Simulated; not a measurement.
A set of cells, compared by their band gap.

Cell A: BaH2 (Pnma), 12 atoms in the cell, k-point mesh 8×6×4 on the run's own vectors.
```xyz
12
Lattice="0.0000 -4.1579 0.0000 -6.8218 0.0000 0.0000 0.0000 0.0000 -7.8441" Properties=species:S:1:pos:R:3 pbc="T T T"
Ba    -1.6304    -3.1184    -4.8029
Ba    -5.1914    -1.0395    -3.0412
Ba    -1.7805    -1.0395    -0.8808
Ba    -5.0413    -3.1184    -6.9633
H     -3.2190    -3.1184    -2.5069
H     -3.6028    -1.0395    -5.3372
H     -0.1919    -1.0395    -6.4289
H     -6.6299    -3.1184    -1.4152
H     -4.3995    -1.0395    -0.5612
H     -2.4223    -3.1184    -7.2828
H     -5.8332    -3.1184    -4.4833
H     -0.9886    -1.0395    -3.3608
```

Cell B: BaH2 (P6₃/mmc), 6 atoms in the cell; this is a structure built by hand that this text hasn't matched to a measured one, k-point mesh 12×12×6 on the run's own vectors.
```xyz
6
Lattice="4.4379 0.0000 0.0000 -2.2190 3.8433 0.0000 0.0000 0.0000 6.0175" Properties=species:S:1:pos:R:3 pbc="T T T"
Ba     0.0000     2.5622     1.5044
Ba     2.2190     1.2811     4.5131
H      2.2190     1.2811     1.5044
H      0.0000     2.5622     4.5131
H      0.0000     0.0000     0.0000
H      0.0000     0.0000     3.0087
```

Computed with an electronic-structure code (plane waves, PAW), the program's default PAW set, cutoff 500 eV. The structures are at rest with PBE; other levels are single points on them. Neutral cells; Fermi-Dirac smearing of at most 0.05 eV in the solids, energies taken to zero width. The lattices are those relaxed with PBE, so at other levels the solids can be strained. No structure search was made; lower ones may exist. Spin-orbit coupling is left out. A dispersion term ran beside these levels; it doesn't touch the electrons. Gaps are highest filled to lowest empty Kohn-Sham level on the run's k-point mesh, states of defects and surfaces included; edges off the mesh make the true gap smaller, and under 0.08 eV counts as none; a gap is called direct where the least direct separation is within 0.02 eV of it.

Q: Predict the band gap (eV) of each cell with r2SCAN.

A: 
```json
[
 {"system": "A", "r2SCAN": "3.34 (indirect)"},
 {"system": "B", "r2SCAN": "2.27 (indirect)"}
]
```

With r2SCAN the value of A exceeds that of B by 1.07 eV.

The program is a first-principles code.
